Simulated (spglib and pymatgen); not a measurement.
The cell below is in an arbitrary setting: basis, origin, orientation and order of atoms are not standard.

```xyz
8
Lattice="0.0000 4.4547 0.0000 4.4547 4.4547 0.0000 4.4547 0.0000 -10.6721" Properties=species:S:1:pos:R:3 pbc="T T T"
Au     0.9992     2.7732    -1.0810
Au     3.2265     5.0005    -1.0810
La     3.2265     2.7732    -3.8099
La     5.4539     5.0005    -9.0241
Sb     3.2265     5.0005    -6.4170
Sb     5.4539     7.2279    -6.4170
Sb     5.4539     5.0005    -2.8583
Sb     7.6812     7.2279    -9.9758
```

Task: Determine the space group and list the independent atoms.

Result: Tetragonal, point group 4/mmm, Pearson symbol tP8; the primitive cell holds 8 atoms. Sites, in one of the equivalent choices of origin:

Space group P4/nmm, origin choice 1 (No. 129); a = 4.4547 Å, b = 4.4547 Å, c = 10.6721 Å, α = 90.00°, β = 90.00°, γ = 90.00°

```tsv
atom	site	symmetry	x	y	z
La	2c	4mm	0.0000	0.5000	0.2557
Sb	2b	-4m2	0.5000	0.5000	0.5000
Sb	2c	4mm	0.5000	0.0000	0.1665
Au	2a	-4m2	0.0000	0.0000	0.0000
```

Coordinates from mp-644143 of the Materials Project (computed, not measured). By spglib and pymatgen, symprec 0.01 Å.
